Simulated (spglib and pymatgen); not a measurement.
# KHoBeF6: a form to analyse

```
KHoBeF6
1.0
    6.42386     0.00000     0.00000
    0.00000     5.84194     0.00000
   -2.77006     0.00000     6.52228
K Ho Be F
2 2 2 12
Direct
  0.57140   0.25000   0.20456
  0.42860   0.75000   0.79544
  0.88811   0.25000   0.81976
  0.11189   0.75000   0.18024
  0.26689   0.25000   0.53595
  0.73311   0.75000   0.46405
  0.48862   0.25000   0.73736
  0.51138   0.75000   0.26264
  0.73274   0.53446   0.59545
  0.26726   0.46554   0.40455
  0.26726   0.03446   0.40455
  0.73274   0.96554   0.59545
  0.82179   0.50152   0.03477
  0.17821   0.49848   0.96523
  0.17821   0.00152   0.96523
  0.82179   0.99848   0.03477
  0.94278   0.75000   0.40884
  0.05722   0.25000   0.59116
```

Give the reciprocal lattice vectors (with 2π) and the volume of the Brillouin zone.

rows in 1/Å:
```
0.9781  0.0000  0.4154
0.0000  1.0755  0.0000
0.0000  0.0000  0.9633
```

Zone volume 1.013 Å⁻³.

How many irreducible k-points remain of a Γ-centred 6×6×5 mesh, with time reversal?

64 of 180.

The structure is the DFT-relaxed one (GGA, GGA+U or r2SCAN) of Materials Project entry mp-558826. Analysis: spglib and pymatgen, 0.01 Å.
